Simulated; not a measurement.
The gradient vanishes at this geometry of C2H8Si2 (charge +1), reached from a start meant as [1,3-disilacyclobutane]+.

```xyz
12

C      0.2828     0.4115     1.3782
Si     1.2228    -0.2431    -0.1776
C     -0.2829    -0.4119    -1.3781
Si    -1.2224     0.2439     0.1784
H      0.5303     1.4359     1.6787
H      0.2730    -0.2664     2.2392
H      2.1122     0.8420    -0.6852
H      1.7425    -1.6092     0.1228
H     -0.2734     0.2654    -2.2396
H     -0.5305    -1.4365    -1.6777
H     -1.7416     1.6096    -0.1238
H     -2.1128    -0.8412     0.6846
```
Charge +1, spin multiplicity 2.

Task: Minimum or saddle, according to PBE/def2-TZVP, unrestricted?

Result: Minimum. Vibrational wavenumbers (cm⁻¹): 83, 102, 260, 414, 438, 440, 524, 543, 546, 642, 648, 675, 677, 750, 754, 769, 789, 836, 868, 936, 1345, 1361, 2140, 2146, 2178, 2179, 3044, 3045, 3118, 3119. No other multiplicity that converged ends lower. At this point <S²> = 0.75.
